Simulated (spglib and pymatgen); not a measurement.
TaBr5 in C2/m

```cif
data_Br60Ta12
_chemical_formula_sum 'Ta12 Br60'
_space_group_name_H-M_alt 'C2/m'
_space_group_IT_number 12
_space_group_name_Hall '-C 2y'
_cell_length_a 19.96893
_cell_length_b 19.06345
_cell_length_c 6.35840
_cell_angle_alpha 90.000
_cell_angle_beta 90.745
_cell_angle_gamma 90.000
loop_
_atom_site_label
_atom_site_type_symbol
_atom_site_symmetry_multiplicity
_atom_site_Wyckoff_symbol
_atom_site_fract_x
_atom_site_fract_y
_atom_site_fract_z
_atom_site_occupancy
Ta1 Ta 4 h 0.50000 0.10960 0.50000 1
Ta2 Ta 8 j 0.33310 0.39040 0.02080 1
Br1 Br 4 i 0.11570 0.00000 0.19760 1
Br2 Br 8 j 0.11190 0.18990 0.21610 1
Br3 Br 8 j 0.06670 0.09830 0.74810 1
Br4 Br 8 j 0.27800 0.31000 0.25690 1
Br5 Br 4 i 0.21770 0.00000 0.75940 1
Br6 Br 8 j 0.09990 0.40180 0.27600 1
Br7 Br 8 j 0.26680 0.09790 0.21110 1
Br8 Br 8 j 0.44490 0.19020 0.26000 1
Br9 Br 4 i 0.44910 0.00000 0.27680 1
```

Task: Decompose the zone-centre vibrations into irreducible representations and say which are IR or Raman active.

Result: Point group 2/m, 36 atoms in the primitive cell, 108 modes. Γ = 28Ag + 26Bg + 25Au + 29Bu. Acoustic: Au + 2Bu. IR active: 24Au + 27Bu. Raman active: 28Ag + 26Bg. Silent: none. (Labels as in phonopy's character tables, standard setting.)

Task: State what symmetry allows for the dielectric, piezoelectric and elastic tensors.

Result: 
- Point group: 2/m
- Centre of inversion: yes
- Chiral (Sohncke) group: no
- Spontaneous polarisation: forbidden
- Dielectric tensor: 4 independent; non-zero ε11, ε22, ε33, ε13
- Piezoelectric tensor: all zero
- Elastic tensor: 13 independent; non-zero C11, C12, C13, C15, C22, C23, C25, C33, C35, C44, C46, C55, C66

(Cartesian frame: b along y, a along x; Voigt indices.)

The structure is the DFT-relaxed one (GGA, GGA+U or r2SCAN) of Materials Project entry mp-1203015. By spglib and pymatgen, symprec 0.01 Å.
